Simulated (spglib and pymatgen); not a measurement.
Simulated powder pattern, Cu Kα, λ = 1.54184 Å (kinematic, ideal powder, no thermal factors, no anomalous dispersion; the 14 strongest lines at most, above 1 %, up to 2θ = 90°):

```
2θ (°)  I/Imax (%)
------  ----------
26.21          4.0
31.45          1.4
36.48           24
38.30           28
41.38          100
53.92           15
65.65           16
71.35           18
77.50          2.4
78.63           19
80.64           13
82.01          2.8
89.93          3.4
```

Problem. To which candidate does the pattern belong?
A) ZnS, P3m1 (No. 156), a = b = 3.8051 Å, c = 24.9159 Å, α = β = 90.00°, γ = 120.00°
B) ZnAg3, P6₃/mmc (No. 194), a = b = 5.6887 Å, c = 4.6999 Å, α = β = 90.00°, γ = 120.00°
C) Zn2Ag, P6₃/mmc (No. 194), a = b = 5.0947 Å, c = 8.0484 Å, α = β = 90.00°, γ = 120.00°
D) ZnO, P6₃mc (No. 186), a = b = 3.2373 Å, c = 5.2221 Å, α = β = 90.00°, γ = 120.00°

Solution. B, ZnAg3, P6₃/mmc (No. 194), a = b = 5.6887 Å, c = 4.6999 Å, α = β = 90.00°, γ = 120.00°

Other candidates: ZnO, DFT-relaxed, Materials Project mp-2133; ZnS, DFT-relaxed, Materials Project mp-556395; Zn2Ag, DFT-relaxed, Materials Project mp-1093999.

Coordinates from mp-1187952 of the Materials Project (computed, not measured). Analysis: spglib and pymatgen, 0.01 Å.
